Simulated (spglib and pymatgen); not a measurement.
Space group Fm-3m (No. 225); a = b = c = 6.355 Å, α = β = γ = 90.00°

| atom | site | symmetry | x | y | z |
|---|---|---|---|---|---|
| Mg | 8c | -43m | 0.2500 | 0.2500 | 0.2500 |
| Fe | 4a | m-3m | 0.0000 | 0.0000 | 0.0000 |
| H | 24e | 4m.m | 0.0000 | 0.0000 | 0.2430 |

**Question.** What layers does a cut along (111) meet, and what is the surface unit cell?

**Answer.** Surface mesh 4.494 Å × 4.494 Å, angle 120.0°, area 17.49 Å². The stacking repeats (up to a lateral shift) every 3.669 Å. Layers (atoms within 0.1 Å grouped), per mesh:

```json
[
 {"layer": "1", "height (Å)": "0.02", "atoms": "Mg H3", "gap to next (Å)": "0.90"},
 {"layer": "2", "height (Å)": "0.92", "atoms": "Fe", "gap to next (Å)": "0.90"},
 {"layer": "3", "height (Å)": "1.82", "atoms": "H3 Mg", "gap to next (Å)": "1.87"}
]
```

Coordinates from mp-23804 of the Materials Project (computed, not measured). By spglib and pymatgen, symprec 0.01 Å.
